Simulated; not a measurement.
Worked example: self-consistent single point of the (110) slab of AlSb (cut from a parent of space group no. 216; 8 atoms in the cell) in the unnamed code.

Level of theory: PBE, PAW files (plane waves; the unnamed code).

The change in words: vacuum of 5 angstrom (first run: 14 Å). Reference geometry:
```yaml
crystal:
  lattice:
    - [6.12158, 0.00000, 0.00000]
    - [0.00000, 4.32861, 0.00000]
    - [0.00000, 0.00000, 20.49289]
  atoms:
    - { symbol: Al, position: [0.00000, 0.25000, 0.44719] }
    - { symbol: Al, position: [0.50000, 0.75000, 0.34158] }
    - { symbol: Al, position: [0.00000, 0.25000, 0.65842] }
    - { symbol: Al, position: [0.50000, 0.75000, 0.55281] }
    - { symbol: Sb, position: [0.25000, 0.25000, 0.34158] }
    - { symbol: Sb, position: [0.75000, 0.75000, 0.44719] }
    - { symbol: Sb, position: [0.25000, 0.25000, 0.55281] }
    - { symbol: Sb, position: [0.75000, 0.75000, 0.65842] }
```

Reference input (self-consistent single point, DFT, PBE, plane waves, PAW files): basis.ecutwfc = 420 eV; kpoints.mp_grid.grid = 4 5 1; hamiltonian.xc = pbe; hamiltonian.pseudopotentials = {kind: paw} (the program's default PAW files); scf.occupations.method = fermi_dirac; scf.occupations.width = 0.01 eV. This run's input differs from it in these lines:

Input for the unnamed code:
```diff
@@ -4,12 +4,12 @@
     - [0.00000000, 4.32861100, 0.00000000]
-    - [0.00000000, 0.00000000, 20.49289400]
+    - [0.00000000, 0.00000000, 11.49288700]
   atoms:
-    - { symbol: Al, position: [0.00000000, 0.25000000, 0.44719400] }
-    - { symbol: Al, position: [0.50000000, 0.75000000, 0.34158200] }
-    - { symbol: Al, position: [0.00000000, 0.25000000, 0.65841800] }
-    - { symbol: Al, position: [0.50000000, 0.75000000, 0.55280600] }
-    - { symbol: Sb, position: [0.25000000, 0.25000000, 0.34158200] }
-    - { symbol: Sb, position: [0.75000000, 0.75000000, 0.44719400] }
-    - { symbol: Sb, position: [0.25000000, 0.25000000, 0.55280600] }
-    - { symbol: Sb, position: [0.75000000, 0.75000000, 0.65841800] }
+    - { symbol: Al, position: [0.00000000, 0.25000000, 0.40584200] }
+    - { symbol: Al, position: [0.50000000, 0.75000000, 0.21752600] }
+    - { symbol: Al, position: [0.00000000, 0.25000000, 0.78247400] }
+    - { symbol: Al, position: [0.50000000, 0.75000000, 0.59415800] }
+    - { symbol: Sb, position: [0.25000000, 0.25000000, 0.21752600] }
+    - { symbol: Sb, position: [0.75000000, 0.75000000, 0.40584200] }
+    - { symbol: Sb, position: [0.25000000, 0.25000000, 0.59415800] }
+    - { symbol: Sb, position: [0.75000000, 0.75000000, 0.78247400] }
 basis:
```

Output, abridged:

```
SCF iter   1: F=—  HF=-28087.233322 eV  |F-HF|=—  |Δ(HF+E_count)|=         —  Δρ=2.55e-2  dr2=3.53e0  ethr=3.10e-3  ⟨swp⟩=7.4  Hψ=1699  notcnv=0
all-band conjugate gradients solve this SCF's bands
preconditioner: auto → Resta (q_TF=auto, 2.145 Å⁻¹)
SCF iter   2: F=—  HF=-28086.705052 eV  |F-HF|=—  |Δ(HF+E_count)|=   5.28e-1  Δρ=1.45e-2  dr2=9.37e-1  ethr=3.10e-3  ⟨swp⟩=3.0  Hψ=551  notcnv=0  defer=23
   [... lines left out ...]
SCF iter   7: F=—  HF=-28086.540530 eV  |F-HF|=—  |Δ(HF+E_count)|=   1.88e-4  Δρ=4.00e-5  dr2=1.00e-5  ethr=1.59e-7  ⟨swp⟩=2.6  Hψ=678  notcnv=0  defer=25
SCF iter   8: F=—  HF=-28086.540514 eV  |F-HF|=—  |Δ(HF+E_count)|=   1.63e-5  Δρ=1.14e-5  dr2=1.12e-6  ethr=1.40e-8  ⟨swp⟩=2.6  Hψ=660  notcnv=0  defer=25
SCF iter   9: F=—  HF=-28086.540517 eV  |F-HF|=—  |Δ(HF+E_count)|=   3.04e-6  Δρ=4.25e-6  dr2=1.70e-7  ethr=1.55e-9  ⟨swp⟩=2.1  Hψ=606  notcnv=0  defer=25
SCF iter  10: F=-28086.540517 eV  HF=-28086.540517 eV  |F-HF|=9.92e-9  |Δ(HF+E_count)|=   2.61e-7  Δρ=1.16e-6  dr2=7.31e-9  ethr=1.39e-10  ⟨swp⟩=14.1  Hψ=1917  notcnv=0
SCF 1 converged in 10 iterations: F = -28086.540517 eV  dr2 = 7.31e-9
Free energy (F): -28086.540517 eV
Internal energy: -28086.540517 eV  (E = F + TS)
E sigma→0 (E₀):  -28086.540517 eV
Fermi energy:    3.919341 eV
--- Forces (eV/Å), atoms counted from 1 ---
  atom   1  Al     0.11219386    -0.00000000     0.00953058
  atom   2  Al    -0.61478074     0.00000000     0.86894654
  atom   3  Al    -0.61478074     0.00000000    -0.86894654
  atom   4  Al     0.11219386    -0.00000000    -0.00953058
  atom   5  Sb     0.07316900     0.00000000    -1.18652603
  atom   6  Sb     0.42942745    -0.00000000    -0.53115077
  atom   7  Sb     0.42942745    -0.00000000     0.53115077
  atom   8  Sb     0.07316900     0.00000000     1.18652603
--- Stress (GPa, compression-positive) ---
        0.394637       0.000000       0.000000
        0.000000       1.022329       0.000000
        0.000000       0.000000       1.793889
  P = ⅓ Tr σ = 1.0703 GPa (10.703 kbar)
  The stress holds the Pulay correction. Without it, at fixed plane waves, as pw.x and ABINIT print it: P = 1.0584 GPa
```

The run converged in 10 iterations. Against the reference run the free energy rises by 4.5 meV/atom, the largest force goes from 1.091 to 1.189 eV/Å and the gap on the mesh goes from 0.566 to 0.522 eV.

The starting cell has typed, rounded lattice constants, without a prior relaxation at this level. The slab is cut from that crystal, and its faces are unrelaxed. Its lattice was rescaled by up to half a per cent. Spin-orbit coupling is off. Forces in this geometry exceed 1 eV/Å.
